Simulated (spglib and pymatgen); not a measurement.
**TeWCl9 in P-1**

Space group P-1 (No. 2); a = 6.498 Å, b = 9.344 Å, c = 11.389 Å, α = 73.27°, β = 74.01°, γ = 88.48°

```tsv
atom	site	symmetry	x	y	z
Te	2i	1	0.1249	0.6609	0.1676
W	2i	1	0.5717	0.2610	0.2950
Cl	2i	1	0.9261	0.3833	0.1772
Cl	2i	1	0.4378	0.5071	0.2960
Cl	2i	1	0.6487	0.2504	0.4780
Cl	2i	1	0.2373	0.1479	0.3954
Cl	2i	1	0.0936	0.3679	0.6286
Cl	2i	1	0.5061	0.3110	0.0938
Cl	2i	1	0.1137	0.2034	0.9346
Cl	2i	1	0.3082	0.8760	0.1623
Cl	2i	1	0.7159	0.0408	0.2764
```

Problem. Generate every atomic position in the conventional cell.

Solution. 22 atoms, in fractional coordinates:

```csv
atom,x,y,z
Te,0.1250,0.6609,0.1676
Te,0.8750,0.3391,0.8324
W,0.4283,0.7390,0.7050
W,0.5717,0.2610,0.2950
Cl,0.0739,0.6167,0.8228
Cl,0.9261,0.3833,0.1772
Cl,0.4378,0.5071,0.2960
Cl,0.5622,0.4929,0.7040
Cl,0.3513,0.7496,0.5220
Cl,0.6487,0.2504,0.4780
Cl,0.2373,0.1479,0.3954
Cl,0.7627,0.8521,0.6046
Cl,0.0936,0.3679,0.6286
Cl,0.9064,0.6321,0.3714
Cl,0.4939,0.6890,0.9062
Cl,0.5061,0.3110,0.0938
Cl,0.1137,0.2034,0.9346
Cl,0.8863,0.7966,0.0654
Cl,0.3082,0.8760,0.1623
Cl,0.6918,0.1240,0.8377
Cl,0.2841,0.9592,0.7236
Cl,0.7159,0.0408,0.2764
```

Structure: Materials Project mp-669325, relaxed with DFT. (spglib and pymatgen; tolerance 0.01 Å.)
